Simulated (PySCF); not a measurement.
Gas-phase reaction: H₃SiNH₂ + N₂H₂ + 2 SiH = 3 H₂SiNH

Energies from PySCF, thermal terms from the rigid-rotor harmonic-oscillator model, ideal gas at 1 bar. † marks an energy on the PBE0/def2-TZVP geometry and frequencies; other levels use their own. Open shells (unrestricted): SiH (multiplicity 2, electronic degeneracy 4); the rest are closed-shell singlets. Spin-orbit splitting is ignored; it lowers the true energy and changes the entropy of SiH. B3LYP is the form with VWN-RPA correlation. H₃SiNH₂, H₂SiNH: computed as isolated molecules; such fragments, hydroxides, amides, oligomers or adducts are transient or little studied in the gas. The harmonic model lacks anharmonicity and excited electronic states, which grow with temperature; levels with a mode under 35 cm⁻¹ are left out. Internal rotation in H₃SiNH₂ is treated as a harmonic vibration of one conformer, which makes the entropy rough.

```json
[
 {"level": "B3LYP/def2-TZVP†", "ΔE electronic, kJ": "-372", "ΔH°(298 K), kJ": "-378", "ΔS°(298 K), J/K": "-142", "ΔG°(1600 K), kJ": "-162"},
 {"level": "M06-2X/def2-TZVP†", "ΔE electronic, kJ": "-371", "ΔH°(298 K), kJ": "-377", "ΔS°(298 K), J/K": "-142", "ΔG°(1600 K), kJ": "-162"},
 {"level": "PBE/def2-SVP", "ΔE electronic, kJ": "-363", "ΔH°(298 K), kJ": "-369", "ΔS°(298 K), J/K": "-139", "ΔG°(1600 K), kJ": "-158"},
 {"level": "PBE0/def2-TZVP", "ΔE electronic, kJ": "-363", "ΔH°(298 K), kJ": "-369", "ΔS°(298 K), J/K": "-142", "ΔG°(1600 K), kJ": "-154"},
 {"level": "r2SCAN/def2-TZVP†", "ΔE electronic, kJ": "-414", "ΔH°(298 K), kJ": "-420", "ΔS°(298 K), J/K": "-142", "ΔG°(1600 K), kJ": "-205"},
 {"level": "ωB97M-V/def2-TZVP†", "ΔE electronic, kJ": "-378", "ΔH°(298 K), kJ": "-384", "ΔS°(298 K), J/K": "-142", "ΔG°(1600 K), kJ": "-169"}
]
```
ΔH° is lowest at r2SCAN/def2-TZVP† and highest at PBE/def2-SVP. No reference value is set beside these.
